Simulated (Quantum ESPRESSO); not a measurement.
Electric field gradients in NaGaH$_{8}$(NF$_{3}$)$_{2}$

```xyz
18
Lattice="0.0000 4.2856 4.2856 4.2856 0.0000 4.2856 4.2856 4.2856 0.0000" Properties=species:S:1:pos:R:3 pbc="T T T"
Na     4.2856     4.2856     4.2856
Ga     0.0000     0.0000     0.0000
H      2.7372     2.7372     1.5485
H      5.8341     5.8341     7.0228
H      5.8341     7.0228     5.8341
H      2.7372     1.5485     2.7372
H      1.5485     1.5485     1.5485
H      7.0228     7.0228     7.0228
H      7.0228     5.8341     5.8341
H      1.5485     2.7372     2.7372
N      2.1428     2.1428     2.1428
N      6.4285     6.4285     6.4285
F      4.2856     6.6449     4.2856
F      4.2856     1.9264     4.2856
F      1.9264     4.2856     4.2856
F      6.6449     4.2856     4.2856
F      4.2856     4.2856     6.6449
F      4.2856     4.2856     1.9264
```
The cell comes from the Materials Project (a computed structure). It is NaGaH8(NF3)2 in Fm-3m; whether this form has been observed was not checked. Stability against distortions was not tested.

Principal values are ordered |Vxx| ≤ |Vyy| ≤ |Vzz|, η = (Vxx − Vyy)/Vzz, and C_Q = eQVzz/h is given by its size. Cores are frozen. Against all-electron runs on small test molecules, this scheme's |Vzz| missed by −3 to +1 % on H, −6 to +4 % (−29 % in KF) on F.

Quadrupole moments taken as inputs (sizes, barn, from the tables of PySCF and pymatgen): ²³Na 0.104, ⁶⁹Ga 0.171, ²H 0.00286, ¹⁴N 0.0204.

Task: What do the calculations give at each independent site (field gradients by a PBE PAW density (pw.x of a modified build of Quantum ESPRESSO, JTH datasets) with the all-electron reconstruction of Petrilli and co-workers, 30 Ha, k-mesh 5×5×5 through Γ)?

Result: 
```tsv
site	site symmetry	Vzz (10²¹ V/m²)	η_Q	∣C_Q∣ (MHz)
Na (atom 1)	m-3m	0	–	0 (²³Na)
Ga (atom 2)	m-3m	0	–	0 (⁶⁹Ga)
H (atoms 3, 4, 5, 6, 7, 8, …)	3m	3.05	0.00	0.21 (²H)
N (atoms 11, 12)	-43m	0	–	0 (¹⁴N)
F (atoms 13, 14, 15, 16, 17, 18)	4mm	9.09	0.00	–
```
